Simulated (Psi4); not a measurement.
C₇H₁₁O₂ (SMILES CC(C)(C)C(O)=C[C]=O), doublet (typed; the unrestricted solution is spin-contaminated), geometry from GFN2-xTB; MP2/STO-3G (Psi4).

The Psi4 input:
```
memory 2 GB

molecule {
0 2
  C    -2.16952056   -0.96371238    0.07569488
  C    -1.25439969    0.27222208    0.18296405
  C    -1.54327689    1.00334319    1.50898963
  C    -1.58299122    1.21910886   -0.97253139
  C     0.18526337   -0.16518489    0.15311614
  O     0.63958026   -1.02179992    1.13698647
  C     1.13483401    0.21623438   -0.80453195
  C     2.39937829   -0.17981805   -0.82337117
  O     3.52317864   -0.50335577   -0.87960940
  H    -3.21338014   -0.65910296    0.09842768
  H    -1.98130486   -1.48850574   -0.85819613
  H    -2.00572333   -1.66105997    0.89543191
  H    -0.90692985    1.88084708    1.59864473
  H    -1.36368815    0.36446254    2.37198138
  H    -2.58227117    1.32346200    1.54023902
  H    -1.42368423    0.73250252   -1.93159492
  H    -0.97587916    2.11955417   -0.92186767
  H    -2.62843824    1.51399166   -0.91415755
  H    -0.08361825   -1.22081330    1.74040083
  H     0.84712260    0.88274860   -1.60030702
}

set basis sto-3g
set reference uhf

energy('mp2')
print_variables()
```

The log (banner, timings and long lists left out):

```
    SCF Algorithm Type (re)set to DF.

   => Loading Basis Set <=

    Name: STO-3G
    Role: ORBITAL
    Keyword: BASIS

         ---------------------------------------------------------
                                   SCF
               by Justin Turney, Rob Parrish, Andy Simmonett
                          and Daniel G. A. Smith
                              UHF Reference
         ---------------------------------------------------------

  ==> Geometry <==

    Molecular point group: c1
    Full point group: C1

    Geometry (in Angstrom), charge = 0, multiplicity = 2:

       Center              X                  Y                   Z               Mass
    ------------   -----------------  -----------------  -----------------  -----------------
         C           -2.296758992093    -0.934197042097     0.091469014750    12.000000000000
         C           -1.381638122093     0.301737417903     0.198738184750    12.000000000000
         C           -1.670515322093     1.032858527903     1.524763764750    12.000000000000
         C           -1.710229652093     1.248624197903    -0.956757255250    12.000000000000
         C            0.058024937907    -0.135669552097     0.168890274750    12.000000000000
         O            0.512341827907    -0.992284582097     1.152760604750    15.994914619570
         C            1.007595577907     0.245749717903    -0.788757815250    12.000000000000
         C            2.272139857907    -0.150302712097    -0.807597035250    12.000000000000
         O            3.395940207907    -0.473840432097    -0.863835265250    15.994914619570
         H           -3.340618572093    -0.629587622097     0.114201814750     1.007825032230
         H           -2.108543292093    -1.458990402097    -0.842421995250     1.007825032230
         H           -2.132961762093    -1.631544632097     0.911206044750     1.007825032230
         H           -1.034168282093     1.910362417903     1.614418864750     1.007825032230
         H           -1.490926582093     0.393977877903     2.387755514750     1.007825032230
         H           -2.709509602093     1.352977337903     1.556013154750     1.007825032230
         H           -1.550922662093     0.762017857903    -1.915820785250     1.007825032230
         H           -1.103117592093     2.149069507903    -0.906093535250     1.007825032230
         H           -2.755676672093     1.543506997903    -0.898383415250     1.007825032230
         H           -0.210856682093    -1.191297962097     1.756174964750     1.007825032230
         H            0.719884167907     0.912263937903    -1.584532885250     1.007825032230

  Running in c1 symmetry.

  Rotational constants: A =      0.10228  B =      0.03081  C =      0.02804 [cm^-1]
  Rotational constants: A =   3066.22059  B =    923.53599  C =    840.62900 [MHz]
  Nuclear repulsion =  448.301712242591009

  Charge       = 0
  Multiplicity = 2
  Electrons    = 69
  Nalpha       = 35
  Nbeta        = 34

  ==> Algorithm <==

  SCF Algorithm Type is DF.
  DIIS enabled.
  MOM disabled.
  Fractional occupation disabled.
  Guess Type is SAD.
  Energy threshold   = 1.00e-08
  Density threshold  = 1.00e-08
  Integral threshold = 1.00e-12

  ==> Primary Basis <==

  Basis Set: STO-3G
    Blend: STO-3G
    Number of shells: 38
    Number of basis functions: 56
    Number of Cartesian functions: 56
    Spherical Harmonics?: true
    Max angular momentum: 1

   => Loading Basis Set <=

    Name: (STO-3G AUX)
    Role: JKFIT
    Keyword: DF_BASIS_SCF

  ==> Integral Setup <==

  SCF_SUBTYPE=INCORE selected. In-core MEM_DF algorithm will be used.
  Using in-core AOs.

  ==> MemDFJK: Density-Fitted J/K Matrices <==

    J tasked:                   Yes
    K tasked:                   Yes
    wK tasked:                   No
    Algorithm:                 Core
    Schwarz Cutoff:           1E-12
    Mask sparsity (%):       2.9974
    Fitting Condition:        1E-10

   => Auxiliary Basis Set <=

  Basis Set: (STO-3G AUX)
    Blend: DEF2-UNIVERSAL-JKFIT
    Number of shells: 291
    Number of basis functions: 877
    Number of Cartesian functions: 1029
    Spherical Harmonics?: true
    Max angular momentum: 4

  Minimum eigenvalue in the overlap matrix is 1.7181480833E-01.
  Reciprocal condition number of the overlap matrix is 6.4924111426E-02.
    Using symmetric orthogonalization.

  ==> Pre-Iterations <==

  SCF Guess: Superposition of Atomic Densities via on-the-fly atomic UHF (no occupation information).

   -------------------------
    Irrep   Nso     Nmo
   -------------------------
     A         56      56
   -------------------------
    Total      56      56
   -------------------------

  ==> Iterations <==

                           Total Energy        Delta E     RMS |[F,P]|

   @DF-UHF iter SAD:  -409.46982420025302   -4.09470e+02   0.00000e+00
   @DF-UHF iter   1:  -415.69792812790411   -6.22810e+00   7.58612e-03 ADIIS/DIIS
   @DF-UHF iter   2:  -415.78957064181407   -9.16425e-02   4.93110e-03 ADIIS/DIIS
   @DF-UHF iter   3:  -415.83239991243477   -4.28293e-02   1.24919e-03 ADIIS/DIIS
   @DF-UHF iter   4:  -415.83891157462841   -6.51166e-03   6.36476e-04 ADIIS/DIIS
   @DF-UHF iter   5:  -415.84220154315346   -3.28997e-03   3.59354e-04 ADIIS/DIIS
   @DF-UHF iter   6:  -415.84363936560362   -1.43782e-03   1.59361e-04 ADIIS/DIIS
   @DF-UHF iter   7:  -415.84392090183491   -2.81536e-04   1.00354e-04 ADIIS/DIIS
   @DF-UHF iter   8:  -415.84407890045588   -1.57999e-04   6.75260e-05 DIIS
   @DF-UHF iter   9:  -415.84414885138995   -6.99509e-05   6.09948e-05 DIIS
   @DF-UHF iter  10:  -415.84423128880280   -8.24374e-05   5.58094e-05 DIIS
   @DF-UHF iter  11:  -415.84439931922890   -1.68030e-04   4.43212e-05 DIIS
   @DF-UHF iter  12:  -415.84455414413935   -1.54825e-04   2.82349e-05 DIIS
   @DF-UHF iter  13:  -415.84458433372242   -3.01896e-05   1.31756e-05 DIIS
   @DF-UHF iter  14:  -415.84459170992272   -7.37620e-06   8.62787e-06 DIIS
   @DF-UHF iter  15:  -415.84459242896781   -7.19045e-07   2.75272e-06 DIIS
   @DF-UHF iter  16:  -415.84459249462486   -6.56570e-08   8.80511e-07 DIIS
   @DF-UHF iter  17:  -415.84459249993955   -5.31469e-09   3.83008e-07 DIIS
   @DF-UHF iter  18:  -415.84459250073201   -7.92454e-10   1.70810e-07 DIIS
   @DF-UHF iter  19:  -415.84459250102077   -2.88765e-10   9.85305e-08 DIIS
   @DF-UHF iter  20:  -415.84459250114440   -1.23634e-10   6.94586e-08 DIIS
   @DF-UHF iter  21:  -415.84459250127691   -1.32502e-10   5.04701e-08 DIIS
   @DF-UHF iter  22:  -415.84459250138946   -1.12550e-10   2.73020e-08 DIIS
   @DF-UHF iter  23:  -415.84459250141958   -3.01270e-11   1.12234e-08 DIIS
   @DF-UHF iter  24:  -415.84459250142373   -4.14957e-12   3.84135e-09 DIIS
  Energy and wave function converged.

  ==> Post-Iterations <==

   @Spin Contamination Metric:   2.440591621E-01
   @S^2 Expected:                7.500000000E-01
   @S^2 Observed:                9.940591621E-01
   @S   Expected:                5.000000000E-01
   @S   Observed:                5.000000000E-01

    Orbital Energies [Eh]
    ---------------------

    Alpha Occupied:

[...]
    Alpha Virtual:

[...]
    Beta Occupied:

[...]
      34A     -0.313126

    Beta Virtual:

[...]
      56A      1.337834

    Final Occupation by Irrep:
              A
    DOCC [    34 ]
    SOCC [     1 ]
    NA   [    35 ]
    NB   [    34 ]

  @DF-UHF Final Energy:  -415.84459250142373

   => Energetics <=

    Nuclear Repulsion Energy =            448.3017122425910088
    One-Electron Energy =               -1458.4905194625766853
    Two-Electron Energy =                 594.3442147185618296
    Total Energy =                       -415.8445925014237901

  UHF NO Occupations:
  HONO-2 :   33  A 1.9745358
  HONO-1 :   34  A 1.9074217
  HONO-0 :   35  A 1.0000000
  LUNO+0 :   36  A 0.0925783
  LUNO+1 :   37  A 0.0254642
  LUNO+2 :   38  A 0.0030675
  LUNO+3 :   39  A 0.0023066

Computation Completed

Properties will be evaluated at   0.000000,   0.000000,   0.000000 [a0]

Properties computed using the SCF density matrix

 Multipole Moments:

 ------------------------------------------------------------------------------------
     Multipole            Electronic (a.u.)      Nuclear  (a.u.)        Total (a.u.)
 ------------------------------------------------------------------------------------

 L = 1.  Multiply by 2.5417464519 to convert [e a0] to [Debye]
 Dipole X            :         15.4688046          -16.5907589           -1.1219543
 Dipole Y            :         -3.5231924            3.8485379            0.3253455
 Dipole Z            :         -2.0040314            2.0568067            0.0527753
 Magnitude           :                                                    1.1693658

 ------------------------------------------------------------------------------------

  //>>>>>>>>>>>>>>>>>>>>>>>>>>>>>>>>>>>//
  //               DFMP2               //
  //<<<<<<<<<<<<<<<<<<<<<<<<<<<<<<<<<<<//

   => Loading Basis Set <=

    Name: (STO-3G AUX)
    Role: RIFIT
    Keyword: DF_BASIS_MP2

	 --------------------------------------------------------
	                          DF-MP2
	      2nd-Order Density-Fitted Moller-Plesset Theory

	        Rob Parrish, Justin Turney, Andy Simmonett,
	           Ed Hohenstein, and C. David Sherrill
	 --------------------------------------------------------

	 --------------------------------------------------------
	                 NBF =    56, NAUX =   586
	 --------------------------------------------------------
	   CLASS    FOCC     OCC    AOCC    AVIR     VIR    FVIR
	   ALPHA       0      35      35      21      21       0
	    BETA       0      34      34      22      22       0
	 --------------------------------------------------------

	-----------------------------------------------------------
	 ==================> DF-MP2 Energies <====================
	-----------------------------------------------------------
	 Reference Energy          =    -415.8445925014237332 [Eh]
	 Singles Energy            =      -0.0000000000000000 [Eh]
	 Same-Spin Energy          =      -0.0739448311225864 [Eh]
	 Opposite-Spin Energy      =      -0.3691013065437668 [Eh]
	 Correlation Energy        =      -0.4430461376663533 [Eh]
	 Total Energy              =    -416.2876386390900620 [Eh]
	-----------------------------------------------------------
	 ================> DF-SCS-MP2 Energies <==================
	-----------------------------------------------------------
	 SCS Same-Spin Scale       =       0.3333333333333333 [-]
	 SCS Opposite-Spin Scale   =       1.2000000000000000 [-]
	 SCS Same-Spin Energy      =      -0.0246482770408621 [Eh]
	 SCS Opposite-Spin Energy  =      -0.4429215678525202 [Eh]
	 SCS Correlation Energy    =      -0.4675698448933823 [Eh]
	 SCS Total Energy          =    -416.3121623463171090 [Eh]
	-----------------------------------------------------------

  Variable Map:
  ----------------------------------------------------------------------------
[...]
  Array Variable Map:
  ----------------------------------------------------------------------------
[...]
[...]
```
